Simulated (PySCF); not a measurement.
Gas-phase reaction: i-Si4H10 + 2 H ⇌ 2 Si2H6

Computed with PySCF and rigid-rotor harmonic-oscillator thermochemistry at 1 bar. † marks an energy on the PBE0/def2-TZVP geometry and frequencies. MP2 freezes the core. Open shells (unrestricted): H (multiplicity 2); the rest are closed-shell singlets. MP2 isn't extrapolated to the basis-set limit.

HF/def2-TZVP† gives ΔH°(298 K) = -362 kJ.

Problem. What do ωB97M-V/def2-TZVP†, MP2/def2-TZVPP†, PBE0/def2-SVP† give?

Solution. ωB97M-V/def2-TZVP†: -432 kJ; MP2/def2-TZVPP†: -404 kJ; PBE0/def2-SVP†: -404 kJ. For scale, ΔH°(298 K) is -362 kJ at this level, -432 kJ at ωB97M-V/def2-TZVP†, and runs from -451 to -350 kJ over the 17 levels computed.
